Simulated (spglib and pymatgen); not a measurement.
Simulated powder pattern, Cu Kα1, λ = 1.54056 Å (kinematic, ideal powder, no thermal factors, no anomalous dispersion; the 14 strongest lines at most, above 1 %, up to 2θ = 90°):

```
2θ (°)  I/Imax (%)
------  ----------
23.06           22
24.58           56
26.18          100
27.31           48
27.80           53
33.96           33
35.16           69
37.45           74
38.92           19
44.27           28
47.12           29
47.52           49
50.49           23
54.70           28
```

Question: Pick the candidate that matches the pattern.
(A) Zr2P3S, P4mm (No. 99), a = b = 3.6046 Å, c = 7.8451 Å, α = β = γ = 90.00°
(B) ZrTiS6, Pm (No. 6), a = 5.1199 Å, b = 3.5359 Å, c = 9.1141 Å, α = γ = 90.00°, β = 96.54°
(C) HfZrS6, Pm (No. 6), a = 5.1556 Å, b = 3.6255 Å, c = 9.2042 Å, α = γ = 90.00°, β = 96.82°
(D) Ho2ZrS5, Pnma (No. 62), a = 11.5582 Å, b = 7.7078 Å, c = 7.2365 Å, α = β = γ = 90.00°

Answer: D, Ho2ZrS5, Pnma (No. 62), a = 11.5582 Å, b = 7.7078 Å, c = 7.2365 Å, α = β = γ = 90.00°

Other candidates: Zr2P3S, DFT-relaxed, Materials Project mp-1215423; ZrTiS6, DFT-relaxed, Materials Project mp-1215190; HfZrS6, DFT-relaxed, Materials Project mp-1224121.

Structure: Materials Project mp-1199431, relaxed with DFT. Analysis: spglib and pymatgen, 0.01 Å.
